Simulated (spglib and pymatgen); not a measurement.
Space group Pm-3m (No. 221); a = b = c = 5.158 Å, α = β = γ = 90.00°

```csv
atom,site,symmetry,x,y,z
Pm,3c,4/mm.m,0.0000,0.5000,0.5000
Sm,1a,m-3m,0.0000,0.0000,0.0000
```

Expand the sites to the full conventional cell.

4 atoms, in fractional coordinates:

```csv
atom,x,y,z
Pm,0.0000,0.5000,0.5000
Pm,0.5000,0.0000,0.5000
Pm,0.5000,0.5000,0.0000
Sm,0.0000,0.0000,0.0000
```

Coordinates from mp-1186530 of the Materials Project (computed, not measured). Worked out with spglib and pymatgen to 0.01 Å.
